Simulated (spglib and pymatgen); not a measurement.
# Ca3BiP in Pm-3m

Space group Pm-3m (No. 221); a = b = c = 5.4175 Å, α = β = γ = 90.00°

| atom | site | symmetry | x | y | z |
|---|---|---|---|---|---|
| Ca | 3c | 4/mm.m | 0.0000 | 0.5000 | 0.5000 |
| Bi | 1a | m-3m | 0.0000 | 0.0000 | 0.0000 |
| P | 1b | m-3m | 0.5000 | 0.5000 | 0.5000 |

Task: Do the factor-group analysis of the Γ-point phonons.

Result: Point group m-3m, 5 atoms in the primitive cell, 15 modes. Γ = 4T1u + T2u. Acoustic: T1u. IR active: 3T1u. Raman active: none. Silent: T2u. (Labels as in phonopy's character tables, standard setting.)

The structure is the DFT-relaxed one (GGA, GGA+U or r2SCAN) of Materials Project entry mp-1013558. (spglib and pymatgen; tolerance 0.01 Å.)
